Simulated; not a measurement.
DFT, PBE, plane waves, the program's default PAW files: Al(100) slab of 4 layers, 1x1, C adatom, atoms displaced (Al4C), unrelaxed, 5 atoms. Basis and mesh were picked for this test and aren't claimed converged.

```yaml
cell: 2.86, 2.86, 27.68 Å; 90, 90, 90°
distance_to_the_nearest_atom: 2.05 to 2.81 Å
task: single point
k mesh: 8×8×1
hamiltonian.xc: pbe
kind_of_files: paw
scf.occupations.method: gaussian
scf.occupations.width: 0.1 eV
scf.initial_density.chi_scale: 0.1
output.forces: true
binding of workers (--pin): off
k-point pools (--kpoint-pools): 1
memory maximum (--max-ram): 8GiB
accuracy: medium (default)
basis.precision: auto (default)
basis.xc_grid: 2 (default)
scf.eigensolver.kind: auto (default)
scf.convergence.dr2_threshold: 1e-07 (default)
scf.lower_state_search: light (default)
k-points after symmetry: 34
bands_at_the_start: 13
electrons: 16
plane waves at Γ: 4449
cutoff (eV): 420
FFT grid: 20×20×192
symmetry_operations: 1
```

One run each.

All on 4 threads. Base settings, kept where nothing else is said: scf.mixing.algorithm = auto (default), scf.mixing.preconditioner = auto (default), scf.algorithm = auto (default) (scf.mixing.beta, scf.mixing.ndim, scf.mixing.q_tf not set). The settings tried:…
- scf.mixing.algorithm = anderson, scf.mixing.ndim = 4
- scf.mixing.algorithm = broyden, scf.mixing.beta = 0.7
- scf.algorithm = direct_min
- scf.mixing.preconditioner = local_kerker
- scf.mixing.preconditioner = ldos
- scf.mixing.algorithm = broyden
- scf.mixing.algorithm = broyden, scf.mixing.preconditioner = kerker, scf.mixing.q_tf = 1.5 1/Å
- scf.mixing.algorithm = msr1
- scf.mixing.algorithm = broyden, scf.mixing.preconditioner = none
- scf.mixing.algorithm = anderson, scf.mixing.ndim = 16
- scf.mixing.algorithm = broyden, scf.mixing.beta = 0.3
- scf.mixing.preconditioner = kerker
- scf.mixing.ndim = 16
- scf.mixing.algorithm = broyden, scf.mixing.preconditioner = kerker, scf.mixing.q_tf = 0.5 1/Å
- scf.mixing.preconditioner = none
- scf.mixing.algorithm = anderson, scf.mixing.ndim = 1
- scf.mixing.algorithm = anderson
- scf.mixing.ndim = 4
- scf.mixing.algorithm = broyden, scf.mixing.beta = 0.1
- scf.mixing.preconditioner = kerker_dos
- scf.mixing.algorithm = broyden, scf.mixing.beta = 1
- scf.mixing.algorithm = broyden, scf.mixing.preconditioner = kerker
- the base settings

Name the extremes by SCF iterations: fewest, most, and any that don't converge.

Fewest SCF iterations, with those close behind: scf.mixing.ndim = 4 (11); scf.mixing.algorithm = broyden, scf.mixing.beta = 0.7 (13); scf.mixing.algorithm = anderson, scf.mixing.ndim = 4 (13); the base settings (14); scf.mixing.algorithm = msr1 (14); scf.mixing.algorithm = broyden (14); scf.mixing.algorithm = anderson (14); scf.mixing.preconditioner = ldos (14); scf.mixing.algorithm = broyden, scf.mixing.beta = 1 (14). Most among those that reach the base run's result: scf.mixing.algorithm = anderson, scf.mixing.ndim = 1 (48). All converged. In the base run the program took: scf.mixing.algorithm MSR1, scf.mixing.preconditioner LDOS, scf.eigensolver.kind band_cg, --slots 4.

```
setting                                                                                        SCF iterations  applications of H to a band        end
---------------------------------------------------------------------------------------------  --------------  ---------------------------  ---------
scf.mixing.ndim = 4                                                                                        11                        25306  converged
scf.mixing.algorithm = broyden, scf.mixing.beta = 0.7                                                      13                        19676  converged
scf.mixing.algorithm = anderson, scf.mixing.ndim = 4                                                       13                        29178  converged
the base settings                                                                                          14                        26460  converged
scf.mixing.algorithm = msr1                                                                                14                        26460  converged
scf.mixing.algorithm = broyden                                                                             14                        29229  converged
scf.mixing.algorithm = anderson                                                                            14                        28959  converged
scf.mixing.preconditioner = ldos                                                                           14                        26460  converged
scf.mixing.algorithm = broyden, scf.mixing.beta = 1                                                        14                        29229  converged
scf.mixing.algorithm = anderson, scf.mixing.ndim = 16                                                      15                        30369  converged
scf.algorithm = direct_min                                                                                 15                       104728  converged
scf.mixing.ndim = 16                                                                                       16                        27175  converged
scf.mixing.preconditioner = local_kerker                                                                   19                        31953  converged
scf.mixing.algorithm = broyden, scf.mixing.preconditioner = kerker, scf.mixing.q_tf = 0.5 1/Å              20                        33869  converged
scf.mixing.preconditioner = none                                                                           22                        51854  converged
scf.mixing.algorithm = broyden, scf.mixing.preconditioner = none                                           27                        67598  converged
scf.mixing.algorithm = broyden, scf.mixing.beta = 0.1                                                      30                        43694  converged
scf.mixing.algorithm = broyden, scf.mixing.preconditioner = kerker, scf.mixing.q_tf = 1.5 1/Å              35                        32201  converged
scf.mixing.preconditioner = kerker                                                                         37                        34199  converged
scf.mixing.algorithm = broyden, scf.mixing.beta = 0.3                                                      37                        45752  converged
scf.mixing.preconditioner = kerker_dos                                                                     39                        32353  converged
scf.mixing.algorithm = broyden, scf.mixing.preconditioner = kerker                                         42                        35465  converged
scf.mixing.algorithm = anderson, scf.mixing.ndim = 1                                                       48                      1201067  converged
```

An iteration's cost differs between solvers, so these counts don't give the time.

Keys are those of the program.
